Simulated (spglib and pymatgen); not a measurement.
A powder of TbSnPt$_{2}$ is hexagonal.

Simulated powder pattern, Co Kα, λ = 1.79026 Å (kinematic, ideal powder, no thermal factors, no anomalous dispersion; the 18 strongest lines at most, above 1 %, up to 2θ = 90°):

```
2θ (°)  I/Imax (%)
------  ----------
22.66          7.0
26.37           19
28.76          2.2
35.04           10
43.76          100
46.55           84
52.37          4.7
54.04          6.1
54.29          3.0
59.57          2.2
65.80           31
72.22          3.3
74.04          2.5
74.25          2.6
78.39           13
78.80          2.0
84.39           34
86.38           16
```

Problem. Index the lines and give the lattice centring and cell parameters.

Solution. Centring P, a = 4.531 Å, b = 4.531 Å, c = 9.113 Å, α = 90.00°, β = 90.00°, γ = 120.00°. Lines: 22.66° (0002), 26.37° (1 0 -1 0), 28.76° (1 0 -1 1), 35.04° (1 0 -1 2), 43.76° (1 0 -1 3), 46.55° (1 1 -2 0), 52.37° (1 1 -2 2), 54.04° (1 0 -1 4), 54.29° (2 0 -2 0), 59.57° (2 0 -2 2), 65.80° (2 0 -2 3), 72.22° (0006), 74.04° (2 0 -2 4), 74.25° (2 1 -3 0), 78.39° (1 0 -1 6), 78.80° (2 1 -3 2), 84.39° (2 1 -3 3), 86.38° (3 0 -3 0). The structure behind the pattern has space group P6₃/mmc (No. 194); the lines alone need not fix it.

Coordinates from mp-1078626 of the Materials Project (computed, not measured). (spglib and pymatgen; tolerance 0.01 Å.)
